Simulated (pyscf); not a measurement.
Structures and frequencies: ωB97X-D3(BJ)/def2-SVP in PySCF.

Question: PBE/def2-TZVP puts the barrier of H₂N–Nb(=O)(OH)–OH + water (H₂O) → O=Nb(OH)(OH)–OH + ammonia (NH₃) (four-centre exchange; singlet surface; N–Nb, H–O broken, Nb–O, H–N formed) at -1.4 kcal/mol and the reaction energy at -12.1 kcal/mol, from the separated reactants. What do B3LYP-D3(BJ)/def2-TZVP, PBE0-D3(BJ)/def2-TZVP, ωB97M-D3(BJ)/def2-TZVP give on the same structures?

Answer: B3LYP-D3(BJ): ΔE‡ = -0.4 kcal/mol, ΔE = -11.9 kcal/mol; PBE0-D3(BJ): ΔE‡ = -1.7 kcal/mol, ΔE = -11.4 kcal/mol; ωB97M-D3(BJ): ΔE‡ = 0.0 kcal/mol, ΔE = -11.9 kcal/mol. PBE's barrier lies among them. Its reaction energy lies under all of them, by 0.3 to 0.8 kcal/mol. Here PBE stays close to the other levels. On the reactant side the descent ends in an adduct with a Nb–O contact, 8.5 kcal/mol under the separated species and 6.9 kcal/mol under the saddle at ωB97X-D3(BJ)/def2-TZVP. On the product side the descent ends in an adduct with a N–Nb contact, 16.3 kcal/mol under the separated species and 26.3 kcal/mol under the saddle at ωB97X-D3(BJ)/def2-TZVP. At PBE, B3LYP-D3(BJ), PBE0-D3(BJ) the saddle lies under the separated reactants, which points to a path from their complex (located at ωB97X-D3(BJ) alone). What is counted as formed (Nb–O) is already present as a longer contact in the reactant adduct; forming that adduct is a step of its own. What is counted as broken (N–Nb) persists as a longer contact in the product adduct; parting that adduct is a step of its own. This is the saddle that the search found; another between the same sides may lie lower. Elements past Kr carry the def2 core potentials, without spin-orbit coupling.
